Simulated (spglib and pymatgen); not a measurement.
Er$_{2}$SiSeO$_{4}$: orthorhombic, a = 6.0202 Å, b = 6.9208 Å, c = 10.7895 Å, α = 90.00°, β = 90.00°, γ = 90.00°.

**Question.** Compute d for (130) and (-1 2 3) and their interplanar angle.

**Answer.** d(130) = 2.154 Å, d(-1 2 3) = 2.304 Å, angle between normals 61.0°; both lie in the zone [9 -3 5].

**Question.** Give the spacings of the planes (2 1 -2) and (110) and the angle between them.

**Answer.** d(2 1 -2) = 2.457 Å, d(110) = 4.542 Å, angle between normals 31.9°; both lie in the zone [2 -2 1].

**Question.** Give the spacings of the planes (1 1 -2) and (-2 3 0) and the angle between them.

**Answer.** d(1 1 -2) = 3.475 Å, d(-2 3 0) = 1.831 Å, angle between normals 87.3°; both lie in the zone [645].

Structure: Materials Project mp-17633, relaxed with DFT. Worked out with spglib and pymatgen to 0.01 Å.
